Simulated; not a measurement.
H4Si2, charge -1, doublet, at the geometry of the source list (a state made from the parent by changing its charge; the spin is typed, not shown lowest) (a gas-phase anion, which may not be bound at this level); PBE0-D4/STO-3G.

Input for the program:
Input for the program:
```yaml
crystal:
  periodic: [false, false, false]
  atoms:
    - {symbol: Si, position_ang: [-1.08440000, -0.03840000, -0.00870000]}
    - {symbol: Si, position_ang: [1.08440000, 0.03840000, 0.00870000]}
    - {symbol: H, position_ang: [-1.95470000, 1.12440000, -0.08410000]}
    - {symbol: H, position_ang: [-1.87120000, -1.26040000, 0.04670000]}
    - {symbol: H, position_ang: [1.95470000, -1.12440000, 0.08400000]}
    - {symbol: H, position_ang: [1.87120000, 1.26040000, -0.04670000]}
basis:
  gaussian:
    orbitals: STO-3G
hamiltonian:
  xc: pbe0
  dispersion: d4
total_charge: -1
magnetization: {spin_polarized: true, initial_magnetization: 1}
```

The log (banner, timings and long lists left out):

```
Functional definition: PBE0
240 factors; integrals over basis functions are off by at most 2.8e-5 eV
mean field evaluation 1: about -15622.0851 eV, gradient 5.1e0 eV
mean field evaluation 2: about -15622.2466 eV, gradient 2.3e0 eV
mean field evaluation 4: about -15622.2909 eV, gradient 2.3e-1 eV
mean field evaluation 8: about -15622.2739 eV, gradient 1.6e-4 eV
mean field -15622.27389115 eV, -574.1079763420 hartree, gradient 1.9e-5 eV, S^2 0.752061; 0 other end points of the search recorded, 0 dependent functions left out
reference -15622.27390468 eV, -574.1079768395 hartree; 17, 16 occupied and 5, 6 virtual orbitals, 240 factors
Total energy: -15622.41296246 eV, -574.1130871187 hartree
```
